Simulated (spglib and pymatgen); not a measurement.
# PbSeO₃: a form to analyse

Space group P2₁/m (No. 11); a = 4.544 Å, b = 5.537 Å, c = 6.590 Å, α = 90.00°, β = 106.66°, γ = 90.00°

```tsv
atom	site	symmetry	x	y	z
Pb	2e	m	0.6345	0.2500	0.3019
Se	2e	m	0.0870	0.7500	0.1585
O	4f	1	0.2022	0.5141	0.3329
O	2e	m	0.2989	0.2500	0.8823
```

### Question
Which reflections appear in the electron diffraction pattern down [100]?

### Answer
one of each Friedel pair, out to 0.56 1/Å (kinematic intensities, thin crystal, no double diffraction; above 0.5 % of the strongest):

| hkl | g (1/Å) | d (Å) | I (%) |
|---|---|---|---|
| 011 | 0.240 | 4.163 | 7.8 |
| 0 1 -1 | 0.240 | 4.163 | 7.8 |
| 002 | 0.317 | 3.157 | 87 |
| 020 | 0.361 | 2.768 | 100 |
| 012 | 0.365 | 2.742 | 85 |
| 0 1 -2 | 0.365 | 2.742 | 85 |
| 021 | 0.394 | 2.535 | 4.6 |
| 0 2 -1 | 0.394 | 2.535 | 4.6 |
| 003 | 0.475 | 2.105 | 11 |
| 022 | 0.480 | 2.081 | 23 |
| 0 2 -2 | 0.480 | 2.081 | 23 |
| 013 | 0.508 | 1.967 | 20 |
| 0 1 -3 | 0.508 | 1.967 | 20 |
| 031 | 0.565 | 1.771 | 5.5 |
| 0 3 -1 | 0.565 | 1.771 | 5.5 |

Structure: Materials Project mp-20716, relaxed with DFT. Analysis: spglib and pymatgen, 0.01 Å.
